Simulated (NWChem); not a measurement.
CH$_{6}$AlClSi; SMILES [CH3][Al]([SiH3])[Cl]

Results from NWChem. Pople sets run with spherical d functions. STO-3G and 3-21G are far too small for this property and stand as cheap habits. All runs use the structure optimised with PBE-D3(BJ)/def2-SVP. B3LYP is NWChem's, with the RPA form of VWN correlation. Field at 589 nm.

```tsv
level	isotropic polarisability (bohr³)	anisotropy (bohr³)
B3LYP/STO-3G	37.3	22.2
B3LYP/6-31G*	74.2	29.5
B3LYP/def2-SVP	…	…
B3LYP/def2-SVPD	92.5	31.6
B3LYP/aug-cc-pVDZ	93.8	33.4
```

### Question
What belongs in the gaps?

### Answer

- B3LYP/def2-SVP, isotropic polarisability (bohr³): 76.3
- B3LYP/def2-SVP, anisotropy (bohr³): 27.2
